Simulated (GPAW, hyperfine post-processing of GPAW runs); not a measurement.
# Reading the 7Li spectrum of LiFeF4

Calculated values: DFT, revPBE+U, plane-wave PAW, GPAW setups, collinear spin, scalar-relativistic (GPAW), contact and point-dipole shifts scaled to 298 K with Θ = 0 K (a pure Curie law); spin-only moments, above the ordering temperature.

```
Fe F Li
1.0
    -3.20148    3.20148    3.40810
     3.20148   -3.20148    3.40810
     3.20148    3.20148   -3.40810
Fe F Li
2 8 2
Direct
  0.00000 0.00000 0.00000
  0.75000 0.25000 0.50000
  0.05846 0.76663 0.70817
  0.23337 0.94154 0.29183
  0.64971 0.94154 0.70817
  0.05846 0.35029 0.29183
  0.69154 0.89971 0.20817
  0.51663 0.30846 0.20817
  0.10029 0.30846 0.79183
  0.69154 0.48337 0.79183
  0.25000 0.75000 0.50000
  0.50000 0.50000 0.00000
```

7Li MAS at 7.05 T (116.7 MHz), 30 kHz, 298 K; contact and dipolar shift alone, no orbital or quadrupolar part; lines under 1.5 % of the strongest are left out. NMR lines, with heights relative to the strongest:

```tsv
position (ppm)	intensity
460.5	5.7
717.7	41
974.8	100
1232.0	49
1489.1	20
1746.3	45
2003.4	17
2260.6	7.3
2517.7	1.7
```

Q: Find the isotropic shifts among the lines and assign them to the Li sites.

Sidebands are spaced by 257 ppm (the spinning rate over the resonance of 116.7 MHz). An isotropic line need not be the tallest: it is the area-weighted centre of its own family of sidebands, and the one that stays put when the rate is changed. Isotropic shifts: 1232 ppm for atom 11 and the 1 atom equivalent to it (4 Fe through links of 148° (4)), reduced anisotropy 998 ppm.

Measured cost of this study's runs, whether or not they are used above (GPAW, SCF, LiFeF4, 12 atoms, k-mesh 4×4×4), all on 4 MPI ranks of Arm Neoverse V1, shared host:

| level | cutoff | runs | wall time |
| --- | --- | --- | --- |
| revPBE+U, spin-polarised | 500 eV | 4 | 52 to 80 s each |
| revPBE, spin-polarised | 500 eV | 1 | 63 s |
| LDA+U, spin-polarised | 500 eV | 1 | 55 s |
| revPBE+U, spin-polarised | 650 eV | 1 | 96 s |

[Logs are printed without paths, hosts, clocks, repeated set-up lines and the standing remarks that a program may print on its own settings, such as how far it seeks lower states.]

[Hosts, paths, dates, database ids (printed as entryN), source tags and the programs' standing remarks are cut or masked in the printed files.]
